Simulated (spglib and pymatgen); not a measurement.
# Sr2Bi: a form to analyse

Space group I4/mmm (No. 139); a = 5.122 Å, b = 5.122 Å, c = 18.154 Å, α = 90.00°, β = 90.00°, γ = 90.00°

```json
[
 {"atom": "Sr", "site": "4c", "symmetry": "mmm.", "x": "0.0000", "y": "0.5000", "z": "0.0000"},
 {"atom": "Sr", "site": "4e", "symmetry": "4mm", "x": "0.0000", "y": "0.0000", "z": "0.3223"},
 {"atom": "Bi", "site": "4e", "symmetry": "4mm", "x": "0.0000", "y": "0.0000", "z": "0.1349"}
]
```

Q: List the strongest reflections for Cu Kα radiation (λ = 1.54184 Å).

A: Simulated powder pattern, Cu Kα, λ = 1.54184 Å (kinematic, ideal powder, no thermal factors, no anomalous dispersion; the 30 strongest lines at most, above 1 %, up to 2θ = 90°):

```
2θ (°)  d (Å)  I/Imax (%)       hkl
------  -----  ----------  --------
18.00   4.929          38     (101)
19.56   4.539          14     (004)
22.75   3.909          16     (103)
24.58   3.622          41     (110)
26.50   3.364          47     (112)
29.52   3.026          19     (006)
30.17   2.962          31     (105)
31.61   2.831         100     (114)
35.04   2.561          58     (200)
38.93   2.314          22     (107)
39.66   2.272          11     (211)
40.44   2.230         9.7     (204)
42.19   2.142         7.0     (213)
46.46   1.955          21     (206)
46.90   1.937          19     (215)
50.40   1.811          21     (220)
53.37   1.717          18     (217)
53.99   1.698         8.8     (208)
56.72   1.623         7.5  (1 1 10)
56.85   1.620         8.8     (310)
57.83   1.594          10     (312)
58.78   1.571          15  (1 0 11)
59.49   1.554          10     (226)
60.72   1.525          32     (314)
70.30   1.339          18  (2 1 11)
74.04   1.280         6.8     (400)
76.46   1.246         6.5     (327)
81.04   1.187         6.3  (3 0 11)
82.73   1.167         6.8     (334)
84.62   1.145         9.8     (420)
```

Coordinates from mp-29619 of the Materials Project (computed, not measured). (spglib and pymatgen; tolerance 0.01 Å.)
